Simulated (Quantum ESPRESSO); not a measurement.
Band energies of SrGaGeH

```
CELL_PARAMETERS angstrom
      4.20181     0.00000     0.00000
     -2.10090     3.63887     0.00000
      0.00000     0.00000     4.84761
ATOMIC_POSITIONS crystal
  H  0.66667 0.33333 0.91551
  Ga 0.66667 0.33333 0.55582
  Ge 0.00000 0.00000 0.43587
  Sr 0.33333 0.66667 0.99842
```

PBE (pw.x of Quantum ESPRESSO, ONCV potentials, no spin-orbit coupling); path ΓMKΓALHA,LM,KH; energies in eV from the valence-band maximum.

| k (1/Å) | point | band 15 | band 16 | band 17 | band 18 | band 19 | band 20 | band 21 | band 22 |
|---|---|---|---|---|---|---|---|---|---|
| 0.00 | Γ | -10.67 | -4.84 | -1.79 | -0.73 | -0.73 | 0.69 | 3.38 | 3.38 |
| 0.22 |  | -10.49 | -4.98 | -1.94 | -1.47 | -0.91 | 1.59 | 2.65 | 3.40 |
| 0.54 |  | -9.59 | -6.04 | -3.08 | -1.47 | -1.22 | 0.89 | 2.36 | 2.94 |
| 0.76 |  | -8.77 | -7.07 | -3.38 | -1.71 | -0.91 | 0.55 | 1.83 | 2.90 |
| 0.86 | M | -8.55 | -7.32 | -3.42 | -1.74 | -0.85 | 0.48 | 1.77 | 2.93 |
| 1.11 |  | -8.38 | -7.29 | -3.54 | -2.71 | -0.86 | 0.98 | 2.29 | 3.07 |
| 1.36 | K | -8.04 | -7.43 | -3.97 | -2.96 | -0.87 | 0.81 | 2.73 | 3.99 |
| 1.47 |  | -8.23 | -7.27 | -3.85 | -2.95 | -0.88 | 0.88 | 2.61 | 4.01 |
| 1.69 |  | -9.10 | -6.47 | -3.17 | -2.77 | -1.04 | 1.50 | 2.25 | 3.23 |
| 2.03 |  | -10.24 | -5.22 | -2.34 | -1.49 | -1.32 | 2.17 | 2.36 | 3.11 |
| 2.36 | Γ | -10.67 | -4.84 | -1.79 | -0.73 | -0.73 | 0.69 | 3.38 | 3.38 |
| 2.57 |  | -10.53 | -5.32 | -1.38 | -0.62 | -0.62 | 0.84 | 2.72 | 2.72 |
| 2.90 |  | -10.07 | -6.42 | -0.23 | -0.21 | -0.21 | 0.69 | 1.82 | 1.82 |
| 3.01 | A | -10.01 | -6.52 | -0.16 | -0.16 | 0.00 | 0.51 | 1.74 | 1.74 |
| 3.22 |  | -9.89 | -6.37 | -1.90 | -0.69 | -0.49 | 1.36 | 2.35 | 2.65 |
| 3.44 |  | -9.55 | -6.08 | -3.62 | -1.44 | -1.21 | 1.44 | 3.11 | 3.26 |
| 3.76 |  | -8.78 | -6.54 | -4.49 | -2.08 | -1.76 | 1.39 | 3.41 | 4.56 |
| 3.87 | L | -8.67 | -6.67 | -4.49 | -2.12 | -1.79 | 1.39 | 3.37 | 4.52 |
| 3.97 |  | -8.64 | -6.71 | -4.48 | -2.28 | -1.75 | 1.63 | 3.31 | 4.53 |
| 4.27 |  | -8.22 | -7.15 | -4.33 | -3.13 | -1.48 | 2.57 | 3.69 | 4.51 |
| 4.37 | H | -8.12 | -7.26 | -4.31 | -3.20 | -1.44 | 2.47 | 4.04 | 4.38 |
| 4.55 |  | -8.46 | -6.86 | -4.36 | -3.01 | -1.51 | 2.78 | 3.45 | 4.44 |
| 4.73 |  | -9.02 | -6.23 | -4.33 | -2.54 | -1.47 | 2.61 | 3.40 | 3.92 |
| 5.00 |  | -9.68 | -6.16 | -3.08 | -1.49 | -0.85 | 1.74 | 2.92 | 3.22 |
| 5.27 |  | -9.99 | -6.49 | -0.75 | -0.30 | -0.10 | 0.96 | 1.89 | 1.93 |
| 5.37 | A | -10.01 | -6.52 | -0.16 | -0.16 | 0.00 | 0.51 | 1.74 | 1.74 |
| 5.37 | L | -8.67 | -6.67 | -4.49 | -2.12 | -1.79 | 1.39 | 3.37 | 4.52 |
| 5.69 |  | -8.61 | -7.04 | -3.94 | -1.94 | -1.36 | 0.72 | 2.60 | 3.98 |
| 6.01 | M | -8.55 | -7.32 | -3.42 | -1.74 | -0.85 | 0.48 | 1.77 | 2.93 |
| 6.01 | K | -8.04 | -7.43 | -3.97 | -2.96 | -0.87 | 0.81 | 2.73 | 3.99 |
| 6.11 |  | -8.04 | -7.42 | -3.94 | -3.06 | -0.91 | 0.97 | 2.83 | 4.02 |
| 6.38 |  | -8.09 | -7.33 | -3.88 | -3.54 | -1.26 | 2.79 | 3.34 | 3.83 |
| 6.66 | H | -8.12 | -7.26 | -4.31 | -3.20 | -1.44 | 2.47 | 4.04 | 4.38 |

The PBE gap is indirect, 0.48 eV, from A to M; the smallest direct gap is 0.51 eV.

Spin-orbit splittings are left out.

Geometry relaxed with PBEsol.
